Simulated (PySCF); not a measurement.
Gas-phase reaction: 3 CCl ⇌ CCl3 + 2 C

Method: PySCF energies plus ideal-gas RRHO corrections (1 bar). Table values come from the NASA 1993 polynomials. After a fit of one offset per element over all species, the range-separated, M06-2X, PBE0/def2-QZVP and CCSD(T)/def2-TZVPP enthalpies, where run, lie to one side of the table for CCl (-67 kJ/mol): a fault of the table's entry, another state or a shared error of the levels is possible; this was not checked at source. † marks an energy on the PBE0/def2-TZVP geometry and frequencies; other levels use their own. 6-31G* has spherical d functions here. Open shells (unrestricted): CCl (multiplicity 2), CCl3 (multiplicity 2), C (multiplicity 3). Spin-orbit splitting is ignored; it lowers the true energy and changes the entropy of CCl, C. B3LYP is the form with VWN-RPA correlation. For this reaction the table lies outside the span of B3LYP, CCSD(T), M06-2X, MP2, PBE0, r2SCAN, ωB97M-V, ωB97X-V in their largest bases here; which side is off was not settled. The table's entry may be an old estimate for CCl, CCl3 (not checked at source).

| level | ΔH°(298 K), kJ |
|---|---|
| table | 6.6 |
| B3LYP/6-31G* | [?] |
| BLYP/def2-TZVP† | 275.7 |
| M06-2X/def2-TZVP† | 194.3 |
| PBE/def2-TZVP† | 265.4 |
| PBE0/def2-QZVP† | [?] |
| PBE0/def2-TZVP | [?] |

### Question
Some entries are withheld; supply them.

### Answer

- B3LYP/6-31G*, ΔH°(298 K), kJ: 205.9
- PBE0/def2-QZVP†, ΔH°(298 K), kJ: 212.5
- PBE0/def2-TZVP, ΔH°(298 K), kJ: 212.4
